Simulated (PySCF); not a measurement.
Gas-phase reaction: 3 Ga(CH3)2Cl ⇌ 3 GaCl + 6 H2 + C6H6

Computed with PySCF and rigid-rotor harmonic-oscillator thermochemistry at 1 bar. † marks an energy on the PBE0/def2-TZVP geometry and frequencies; other levels use their own. CCSD(T) freezes the core. 6-31G* has spherical d functions here. All species are closed-shell singlets. B3LYP is the form with VWN-RPA correlation. Ga: all electrons, no relativistic terms. Methyl groups turn as free rotors in Ga(CH3)2Cl. Ga(CH3)2Cl: computed as isolated molecules; such fragments, hydroxides, amides, oligomers or adducts are transient or little studied in the gas. CCSD(T) isn't extrapolated to the basis-set limit. The harmonic model lacks anharmonicity and excited electronic states, which grow with temperature; levels with a mode under 35 cm⁻¹ are left out.

ΔH° and ΔS° at 298 K: B3LYP/def2-TZVP† 332 kJ, 706 J/K; BLYP/def2-TZVP† 242 kJ, 706 J/K; CCSD(T)/def2-SVP† 442 kJ, 706 J/K; HF/6-31G* 439 kJ, 711 J/K; HF/def2-TZVP† 408 kJ, 706 J/K.

Question: With the heat capacities included, give log10 K (1 bar) at 500, 1000, 1600, 1800, 2500 K from B3LYP/def2-TZVP†, BLYP/def2-TZVP†, CCSD(T)/def2-SVP†, HF/6-31G*, HF/def2-TZVP†.

Answer: 
| T (K) | B3LYP/def2-TZVP† | BLYP/def2-TZVP† | CCSD(T)/def2-SVP† | HF/6-31G* | HF/def2-TZVP† |
|---|---|---|---|---|---|
| 500 | 2.5 | 12.0 | -9.0 | -8.3 | -5.4 |
| 1000 | 20.7 | 25.4 | 15.0 | 15.6 | 16.8 |
| 1600 | 27.5 | 30.4 | 23.9 | 24.6 | 25.0 |
| 1800 | 28.7 | 31.3 | 25.5 | 26.2 | 26.5 |
| 2500 | 31.2 | 33.1 | 28.9 | 29.7 | 29.7 |
